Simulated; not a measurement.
Input file for the program: U-B97M-V/def2-TZVPP on SiB-, 2S+1 = 3, a spin state set in the input, which need not be the lowest, a point of a bond scan (R = 1.862 Å). Charge -1.

Input for the program:
```yaml
crystal:
  periodic: [false, false, false]
  atoms:
    - {symbol: B, position_ang: [0.00000000, 0.00000000, 0.00000000]}
    - {symbol: Si, position_ang: [0.00000000, 0.00000000, 1.86169600]}
basis:
  gaussian:
    orbitals: def2-TZVPP
    pivot_positions_ang: [[0.00000000, 0.00000000, 0.00000000], [0.00000000, 0.00000000, 1.86169600]]
hamiltonian:
  xc: {name: B97M-V}
total_charge: -1
magnetization: {spin_polarized: true, initial_magnetization: 2}
output: {forces: true, orbitals: {seedname: ./end}}
```

**Question.** What total energy does the run end on?

**Answer.** -314.1501 hartree.

**Question.** How many basis functions does it have, and what does it roughly cost on one machine?

**Answer.** 73 functions; around 10 core-seconds (rough).
